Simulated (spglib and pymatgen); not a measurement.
Simulated powder pattern, Co Kα, λ = 1.79026 Å (kinematic, ideal powder, no thermal factors, no anomalous dispersion; the 14 strongest lines at most, above 1 %, up to 2θ = 90°):

```tsv
2θ (°)	I/Imax (%)
34.90	51
36.22	13
38.25	14
42.51	42
44.01	31
49.49	74
49.84	100
50.83	22
50.88	34
51.18	15
72.87	24
72.95	13
73.71	21
83.15	15
```

Q: Pick the candidate that matches the pattern.
A) Lu(Al5Fe)2, Cmcm (No. 63), a = 8.8256 Å, b = 10.0359 Å, c = 8.8330 Å, α = β = γ = 90.00°
B) Lu2Fe17C3, R-3m, hexagonal axes (No. 166), a = b = 8.5543 Å, c = 12.5023 Å, α = β = 90.00°, γ = 120.00°
C) LuFeO3, Pnma (No. 62), a = 5.5814 Å, b = 7.6658 Å, c = 5.2410 Å, α = β = γ = 90.00°
D) Lu4Ni13C4, Cmmm (No. 65), a = 11.5359 Å, b = 11.8192 Å, c = 3.7800 Å, α = β = γ = 90.00°

A: B, Lu2Fe17C3, R-3m, hexagonal axes (No. 166), a = b = 8.5543 Å, c = 12.5023 Å, α = β = 90.00°, γ = 120.00°

Other candidates: LuFeO3, DFT-relaxed, Materials Project mp-22588; Lu4Ni13C4, DFT-relaxed, Materials Project mp-865141; Lu(Al5Fe)2, DFT-relaxed, Materials Project mp-1210893.

Structure: Materials Project mp-974000, relaxed with DFT. (spglib and pymatgen; tolerance 0.01 Å.)
